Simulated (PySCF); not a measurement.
Gas-phase reaction: 2 i-Si4H10 + C3H8 → 3 CH3SiH3 + 5 SiH2

Method: PySCF energies plus ideal-gas RRHO corrections (1 bar). † marks an energy on the PBE0/def2-TZVP geometry and frequencies; other levels use their own. MP2 and CCSD(T) freeze the core. All species are closed-shell singlets. MP2 isn't extrapolated to the basis-set limit. CCSD(T) isn't extrapolated to the basis-set limit.

PBE0/def2-TZVP gives ΔH°(298 K) = 1157 kJ.

### Question
What do M06-2X/def2-TZVP†, MP2/def2-SVP†, CCSD(T)/def2-SVP† give?

### Answer
M06-2X/def2-TZVP†: 1048 kJ; MP2/def2-SVP†: 1112 kJ; CCSD(T)/def2-SVP†: 1034 kJ. For scale, ΔH°(298 K) is 1157 kJ at this level, 1036 kJ at ωB97M-V/def2-TZVP†, and runs from 943 to 1289 kJ over the 17 levels computed († marks an energy on the PBE0/def2-TZVP geometry).
